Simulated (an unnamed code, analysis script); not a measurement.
**Straining HfCo: anisotropy against c/a**

Wanted: the anisotropy energy of HfCo against c/a.

Main program and level: unnamed code; PBE, PAW set soft_1.

**1. Starting point**

It takes space group P4/mmm (No. 123, tetragonal). Conventional cell: a = 3.253 Å, b = 3.253 Å, c = 2.993 Å, α = 90.00°, β = 90.00°, γ = 90.00°. Hf has 8 Co at 2.74 Å and 2 Hf at 2.99 Å nearest. Co has 8 Hf at 2.74 Å and 2 Co at 2.99 Å nearest. Farther neighbours are not listed.

This is the database's cell with c/a scaled by 0.92 at fixed volume.

**2. The first member, moments along [001]**

A collinear run gave the moments typed here. Each cell is then solved with spin–orbit coupling for two directions of the moments, alike in all else.

File input.yaml:

```yaml
crystal:
  lattice:
    - [3.253173, 0.0, 0.0]
    - [0.0, 3.253173, 0.0]
    - [0.0, 0.0, 2.992919]
  atoms:
    - { symbol: Hf, position: [0.5, 0.5, 0.5] }
    - { symbol: Co, position: [0.0, 0.0, 0.0], spin: 0.79, spin_axis: [0.0, 0.0, 1.0] }
kpoints:
  mp_grid: { grid: [16, 16, 15] }
hamiltonian:
  xc: pbe
  noncollinear_xc: locally_collinear
  pseudopotentials: { kind: paw_fr, paw: { folder: soft_1 } }
scf:
  occupations: { method: fermi_dirac, width: 0.05 }
  max_iter: 120
  convergence: { dr2_threshold: 1.0e-08 }
  lower_state_search: "off"
basis:
  ecutwfc: 420.0
magnetization:
  noncollinear: true
  spin_orbit: true
output:
  hubbard: { sites: [{ species: Co, l: d }, { species: Hf, l: d }] }
```

On the command line:

```bash
$ dft run input.yaml --threads 1 --pin off --max-ram 2048MiB --backend cpu --events-out ev --progress --plain --runs-dir out
```

Numbers of over 12 decimals in the logs are rounded to 6 here.

Output:

```text
Engine: dft, x86_64-unknown-linux-gnu
Pseudopotentials: kind: paw_fr
Pseudopotential: Hf, paw, valence charge 26, recommended cutoff 420 eV (normal), soft_1/Hf.paw
Pseudopotential: Co, paw, valence charge 17, recommended cutoff 420 eV (normal), soft_1/Co.paw
Functional definition: PBE
  parameter kappa = 0.804
  parameter beta = 0.066725
  exchange = pbe_x(kappa = kappa, mu = beta*pi^2/3)
  correlation = pbe_c(beta = beta)
Crystal: 2 atoms, lattice volume = 31.674 Å³
Basis set: ecut = 420 eV, 611 PW (Γ)
Bands: 52, of which v1, the nominal top of the filled ones, is band 43 counted from 1 (42 counted from 0)
Symmetry: 8 space group operations + 8 with time reversal
Magnetic group: BNS 123.345 (UNI 1005), of the structure as read, at distance tolerance 3.2e-5 Å
k-points: 360 of 3840 (time reversal used)
Projection manifold: j_resolved (fully-relativistic pseudo-atomic orbitals)
Non-local potential: Hf, projectors of the file, resolved by j, l = 0: 3, l = 1: 4, l = 2: 4, l = 3: 6
Non-local potential: Co, projectors of the file, resolved by j, l = 0: 3, l = 1: 4, l = 2: 6, l = 3: 2
PAW form: soft (Blöchl's): semilocal exchange-correlation on the pseudo side does not see the compensation charge
PAW one-centre angular grid: Hf, 590 points (default); XC on its mesh's 2867 points in the sphere
PAW one-centre angular grid: Co, 590 points (default); XC on its mesh's 2649 points in the sphere
Initial density: superposition of atomic densities (chi_scale 0.1, normalization cell)
Starting moments: Σ|m| = 0.79 μB on 1 of 2 sites
Initial wavefunctions: pseudopotential atomic-orbital guess
Functional: x = pbe(κ = 0.804, μ = 0.219515), c = pbe(β = 0.066725)
SCF iter   1: F=—  HF=-20869.286728 eV  |F-HF|=—  |Δ(HF+E_count)|=         —  Δρ=2.02e-1  dr2=1.37e1  dr2_m=4.25e-1  ethr=3.10e-3  |M|=2.09e-1 ∫|m|=3.03e-1 μB  |m|>n=0.0e0 m-floor=0.0e0 τ_xc=0.0e0  β_m=0.30  ⟨swp⟩=6.4  Hψ=80885  notcnv=0  defer=37
preconditioner: auto → Kerker (q_TF=auto, 2.871 Å⁻¹)  [metal: Δε(μ)=0.000 eV  Ē_g=13.337 eV  σ=0.050 eV  W_gap=0.00  n_scr=18 (ndim 8)  ℏωp=37.9 eV  f_vac=0.000  D(μ)=1.35/eV (n_scr^D=10)]
spin=Noncollinear: Kerker preconditioning applied to the charge; magnetization (m_x, m_y, m_z) channels mix plain (no charge-response kernel on spin).
SCF iter   2: F=—  HF=-20868.682834 eV  |F-HF|=—  |Δ(HF+E_count)|=   6.04e-1  Δρ=1.39e-1  dr2=3.53e0  dr2_m=1.92e-2  ethr=3.10e-3  |M|=4.34e-1 ∫|m|=5.85e-1 μB  |m|>n=0.0e0 m-floor=0.0e0 τ_xc=1.8e-21  β_m=0.30  ⟨swp⟩=3.7  Hψ=41440  notcnv=0  defer=822
[...]
SCF iter  32: F=-20867.989212 eV  HF=-20867.989212 eV  |F-HF|=3.64e-7  |Δ(HF+E_count)|=   3.04e-7  Δρ=2.85e-6  dr2=4.88e-11  dr2_m=1.04e-9  ethr=1.22e-12  |M|=6.32e-1 ∫|m|=8.77e-1 μB  |m|>n=0.0e0 m-floor=0.0e0 τ_xc=9.7e-20  ⟨swp⟩=3.6  Hψ=76849  notcnv=0
SCF 1 converged in 32 iterations: F = -20867.989212 eV  dr2 = 4.88e-11
[...]
SCF converged after 32 iterations
Stability not checked: this state was not tested for a lower state beside it, because this non-collinear magnet's GGA is evaluated by the locally collinear projection, under which the energy is not smooth in the magnetisation (locally_collinear_gga; see scf.lower_state_search)
an eigenvalue changed by more than its tolerance at an iteration that met the thresholds in force, so the SCF went on 1 time: the last check found none over its tolerance
Magnetization: |M| = 0.6320 μB,  M = (-0.0000, -0.0000, +0.6320) μB
Absolute magnetization: 0.8772 μB (∫|m|, with the PAW one-centre terms)
  site 0: m = (+0.0000, -0.0000, -0.0456) μB, |m| = 0.0456 μB  (R = 1.13 Å)
  site 1: m = (+0.0000, -0.0000, +0.7513) μB, |m| = 0.7513 μB  (R = 1.13 Å)
Free energy (F): -20867.989212 eV
Harris-Foulkes:  -20867.989212 eV  (|F-HF|=3.64e-7)
Internal energy: -20867.971919 eV  (E = F + TS)
E sigma→0 (E₀):  -20867.980565 eV
Entropy (-TS):   -0.017294 eV (-8.647 meV/atom)
Fermi energy:    19.324732 eV
--- Per-component energies (eV) ---
  E_band       = -212.254114
  E_kinetic    = 700.403239
  E_local      = -8738.916931  (includes V_loc(G=0)·N_el)
  E_nonlocal   = 501.790910
  E_hartree    = 4163.308172
  E_xc         = -358.427587
  E_vxc        = -373.062883  (∫ρ·V_xc dr)
  E_paw        = -9295.148800  (= ΣΔE_a)
  E_vpaw       = -629.084696  (= ΣTr[D̂ρ^β])
  E_aug_tail   = 0.000124  (compensation charges beyond the density's cutoff)
  E_ewald      = -7840.981045
  E_smearing   = -0.017294  (= −TS)
  E_closure    = 0.000000  (closes the sum)
  Σ components = -20867.989212   (vs F -20867.989212, Δ=0.00e0)
--- Band table (eV; the first three rows and the last of 360) ---
  k-point 0: bands = [... 39 lower, 17.9439, 18.2248, 18.3155, 19.7907, 20.3285, 20.4529, 20.9805, 24.3014, ... 5 higher]
  k-point 1: bands = [... 39 lower, 17.9525, 18.2080, 18.3002, 19.8540, 20.3870, 20.4160, 20.9314, 24.0243, ... 5 higher]
  k-point 2: bands = [... 39 lower, 17.9927, 18.1619, 18.2586, 20.0251, 20.3059, 20.5484, 20.7843, 23.0728, ... 5 higher]
  k-point 359: bands = [... 39 lower, 17.3562, 17.4754, 17.5910, 18.0261, 18.1684, 19.1529, 19.3712, 24.1523, ... 5 higher]
--- Occupation matrices: 2 shells (Löwdin-built; ε = 2.00e-2, provisional) ---
  Hf0 d_5D: site group D4h (4/mmm)
  Hf0 d_5D spinor Tr n = 3.2220  λ = 0.254 0.291 0.301 0.325 0.328 0.333 0.345 0.345 0.349 0.352  [x2-y2 0.99 (Eg 0.99) E3/2g(1.00) | 2× z2 0.49 (Eg 0.96) E1/2g(0.50) | 7× xz 0.28 (T2g 0.84) E3/2g(0.57)]
  Co1 d_3D: site group D4h (4/mmm)
  Co1 d_3D spinor Tr n = 7.8963  λ = 0.511 0.551 0.824 0.832 0.833 0.841 0.868 0.875 0.876 0.885  [z2 0.99 (Eg 0.99) E1/2g(1.00) | x2-y2 0.99 (Eg 0.99) E3/2g(1.00) | 4× xy 0.33 (T2g 0.66) E3/2g(0.75) | 4× xz 0.33 (T2g 0.83) E1/2g(0.50)]
  Tr n, λ and their labels are of the run-group-symmetrised matrices; stabiliser: 16 of 32 elements of G0×{1,Θ} (closed), max defect 2.9e-15 at τ = 4.2e-3
```

Elapsed: 6.9 min, on 1 thread of Intel Xeon Platinum 8375C at 2.90GHz (Ice Lake), shared host; peak memory 1.3 GiB.

**3. The first member, moments along [100]**

Changes to input.yaml since step 2:

```diff
@@ -7,3 +7,3 @@
     - { symbol: Hf, position: [0.5, 0.5, 0.5] }
-    - { symbol: Co, position: [0.0, 0.0, 0.0], spin: 0.79, spin_axis: [0.0, 0.0, 1.0] }
+    - { symbol: Co, position: [0.0, 0.0, 0.0], spin: 0.79, spin_axis: [1.0, 0.0, 0.0] }
 kpoints:
```

Output:

```text
[...]
Crystal: 2 atoms, lattice volume = 31.674 Å³
Basis set: ecut = 420 eV, 611 PW (Γ)
Bands: 52, of which v1, the nominal top of the filled ones, is band 43 counted from 1 (42 counted from 0)
Symmetry: 4 space group operations + 4 with time reversal
[...]
k-points: 648 of 3840 (time reversal used)
Projection manifold: j_resolved (fully-relativistic pseudo-atomic orbitals)
[...]
k-point 2: bands = [... 39 lower, 17.9710, 18.2167, 18.2213, 20.0237, 20.3048, 20.5495, 20.7846, 23.0780, ... 5 higher]
  k-point 647: bands = [... 39 lower, 17.3806, 17.4234, 17.6012, 18.0259, 18.1661, 19.1543, 19.3720, 24.1515, ... 5 higher]
--- Occupation matrices: 2 shells (Löwdin-built; ε = 2.00e-2, provisional) ---
  Hf0 d_5D: site group D4h (4/mmm)
[...]
Co1 d_3D: site group D4h (4/mmm)
[...]
[key lines of the parts left out:]
SCF converged after 31 iterations
Magnetization: |M| = 0.6352 μB,  M = (+0.6352, +0.0000, +0.0000) μB
Free energy (F): -20867.989143 eV
Fermi energy:    19.323116 eV
```

It took 11 min on 1 thread; peak memory 1.9 GiB.

The energy lies 0.0690 meV above that of the step before.

**4. The series**

The other members take other factors on c/a at fixed volume, with fractional positions and mesh kept. ΔE = E([100]) − E([001]), so ΔE > 0 favours [001]; 1 meV/Å³ is 160.2 MJ/m³.

| factor on c/a | mesh | ΔE (meV a cell) | K (MJ/m³) | ΔE at zero smearing (meV) | net spin moment (μB) | d orbital moment of the cell, first less second direction (μB) |
| --- | --- | --- | --- | --- | --- | --- |
| 0.92 | 16×16×15 | 0.069 | 0.349 | 0.0842 | 0.63 | -0.0028 |
| 0.96 | 16×16×15 | 0.0436 | 0.221 | 0.0478 | 0.82 | -0.0010 |
| 1.04 | 16×16×15 | -0.150 | -0.757 | -0.162 | 0.83 | 0.0032 |
| 1.08 | 16×16×15 | -0.305 | -1.55 | -0.349 | 0.67 | 0.0135 |
| 1.13 | 16×16×15 | -0.230 | -1.16 | -0.234 | 0.53 | 0.0207 |
| 1.18 | 16×16×15 | -0.131 | -0.661 | -0.134 | 0.39 | 0.0232 |

ΔE is a difference of free energies at a smearing of 0.05 eV.

**5. What came out**

| Quantity | Value |
| --- | --- |
| ΔE at 0.92 | 0.069 meV |
| ΔE at 1.18 | -0.131 meV |
| most positive ΔE | 0.069 meV at 0.92 |

**Reading.** ΔE runs from -0.305 to 0.069 meV a cell; no line is fitted. At 0.92 and 0.96 the sign is not resolved. No settled point favours [001]. ΔE favours [100] at 1.04, 1.08, 1.13 and 1.18. The net moment itself changes strongly along the series, from 0.39 to 0.83 μB. In some runs the magnetisation had not met its own threshold when the density had. Each point stands on one mesh, whose error is not tested. Magnetic dipole terms are not included. The parent cell is cubic, so ΔE vanishes at factor 1 by symmetry. Only parallel order was typed, so where the real system orders otherwise this state is hypothetical. The atoms were not relaxed. In doubt: the program's search for lower states was switched off, so that the typed alignment is kept; lower states may exist.

[Logs and program files are shortened in this print: banners, set-up blocks, solver, clock and traceback lines can be left out without a mark of their own.]

[Logs are printed without paths, hosts, clocks, repeated set-up lines and the standing remarks that a program may print on its own settings, such as how far it seeks lower states.]

[Hosts, paths, dates, database ids (printed as entryN), source tags and the programs' standing remarks are cut or masked in the printed files.]
